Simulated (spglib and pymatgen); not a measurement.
Space group Cmcm (No. 63); a = 3.454 Å, b = 15.802 Å, c = 9.348 Å, α = β = γ = 90.00°

```csv
atom,site,symmetry,x,y,z
Tb,8f,m..,0.0000,0.1038,0.5594
Tb,4c,m2m,0.0000,0.2406,0.2500
Mn,4c,m2m,0.0000,0.0536,0.2500
B,8f,m..,0.0000,0.7269,0.0322
B,8f,m..,0.0000,0.6298,0.1535
B,8f,m..,0.0000,0.5219,0.0994
B,4c,m2m,0.0000,0.4604,0.2500
```

Problem. Do the factor-group analysis of the Γ-point phonons.

Solution. Point group mmm, 22 atoms in the primitive cell, 66 modes. Γ = 11Ag + 7B1g + 4B2g + 11B3g + 4Au + 11B1u + 11B2u + 7B3u. Acoustic: B1u + B2u + B3u. IR active: 10B1u + 10B2u + 6B3u. Raman active: 11Ag + 7B1g + 4B2g + 11B3g. Silent: 4Au. (Labels as in phonopy's character tables, standard setting.)

The structure is the DFT-relaxed one (GGA, GGA+U or r2SCAN) of Materials Project entry mp-1190660. Worked out with spglib and pymatgen to 0.01 Å.
